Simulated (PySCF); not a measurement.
Gas-phase reaction: 4 C3H4 (allene) → 4 C2H2 (acetylene) + C4H8 (isobutene)

Method: PySCF energies plus ideal-gas RRHO corrections (1 bar). Table values come from the NASA 1993 polynomials. † marks an energy on the PBE0/def2-TZVP geometry and frequencies; other levels use their own. MP2 freezes the core. All species are closed-shell singlets. B3LYP is the form with VWN-RPA correlation. MP2 isn't extrapolated to the basis-set limit; its ΔH°(298 K) is 104.5 kJ in def2-SVP and 102.2 kJ in def2-TZVPP. The harmonic model lacks anharmonicity and excited electronic states, which grow with temperature; levels with a mode under 35 cm⁻¹ are left out. Internal rotation in C4H8 (isobutene) is treated as a harmonic vibration of one conformer, which makes the entropy rough.

```csv
level,"ΔH°(298 K), kJ",minus table,"ΔG°(1400 K), kJ"
table,132.0,-,-55.5
B3LYP/def2-TZVP†,214.6,82.6,27.5
BLYP/def2-TZVP†,220.4,88.4,33.3
M06-2X/def2-TZVP†,178.0,46.0,-9.2
MP2/def2-TZVPP†,102.2,-29.8,-85.0
PBE/def2-SVP,280.3,148.3,100.4
PBE0/def2-TZVP,240.4,108.4,53.2
ωB97M-V/def2-TZVP†,183.7,51.7,-3.5
```
